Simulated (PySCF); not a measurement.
Gas-phase reaction: 3 SiH + 6 CH₂ = 3 H₂CSiH₂ + C₃H₃ (propargyl)

Computed with PySCF and rigid-rotor harmonic-oscillator thermochemistry at 1 bar. † marks an energy on the PBE0/def2-TZVP geometry and frequencies; other levels use their own. CCSD(T) freezes the core. 6-31G* has spherical d functions here. Open shells (unrestricted): SiH (multiplicity 2, electronic degeneracy 4), CH₂ (multiplicity 3), C₃H₃ (propargyl) (multiplicity 2); the rest are closed-shell singlets. Spin-orbit splitting is ignored; it lowers the true energy and changes the entropy of SiH. B3LYP is the form with VWN-RPA correlation. H₂CSiH₂: computed as isolated molecules; such fragments, hydroxides, amides, oligomers or adducts are transient or little studied in the gas. CCSD(T) isn't extrapolated to the basis-set limit; its ΔH°(298 K) is -2343.2 kJ in def2-SVP and -2445.7 kJ in def2-TZVPP. The harmonic model lacks anharmonicity and excited electronic states, which grow with temperature; levels with a mode under 35 cm⁻¹ are left out. Warning, large T1 diagnostic: C₃H₃ (propargyl), SiH (CCSD(T)/def2-TZVPP†). Warning, spin contamination: C₃H₃ (propargyl) (CCSD(T)/def2-TZVPP†, HF/6-31G*).

ΔH° and ΔS° at 298 K: B3LYP/6-31G* -2445 kJ, -777 J/K; CCSD(T)/def2-TZVPP† -2446 kJ, -778 J/K; HF/6-31G* -1499 kJ, -785 J/K.

Question: With the heat capacities included, give log10 K (1 bar) at 1200, 1400, 1600, 1800, 2000 K from B3LYP/6-31G*, CCSD(T)/def2-TZVPP†, HF/6-31G*.

Answer: 
```csv
T (K),B3LYP/6-31G*,CCSD(T)/def2-TZVPP†,HF/6-31G*
1200,65.6,65.5,23.8
1400,50.6,50.5,14.6
1600,39.3,39.3,7.7
1800,30.6,30.6,2.4
2000,23.7,23.6,-1.7
```
